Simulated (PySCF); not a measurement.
Computed shifts of a molecule C₂H₃ClO₂Si, PySCF with PBE0/pcSseg-1, GIAO, gas phase, atoms alike by connectivity averaged where their shifts nearly agree, in ppm (number of nuclei): ²⁹Si: -1.8 (1). ¹³C: 140.4 (2). ¹H: 7.01 (2), 6.07 (1). References: ³⁵Cl against HCl (σ = 945.9 ppm); ²⁹Si against TMS (σ = 352.7 ppm); ¹⁷O against H2O (σ = 334.2 ppm); ¹³C against TMS (σ = 186.3 ppm); ¹H against TMS (σ = 31.56 ppm), references at their B3LYP-D3(BJ)/def2-TZVP geometries, non-relativistic (without spin–orbit terms, shifts of atoms bonded to Cl or Br come out too high). Geometry optimised at PBE0-D3(BJ)/def2-SVP. Other conformers were not sampled.

Q: Pick the molecule that these values belong to.
(A) O[Si@]1(Cl)C=CO1
(B) O=C1CO[Si@H]1Cl
(C) C=C1O[SiH](Cl)O1
(D) Cl[SiH]1OC=CO1

A: D, Cl[SiH]1OC=CO1
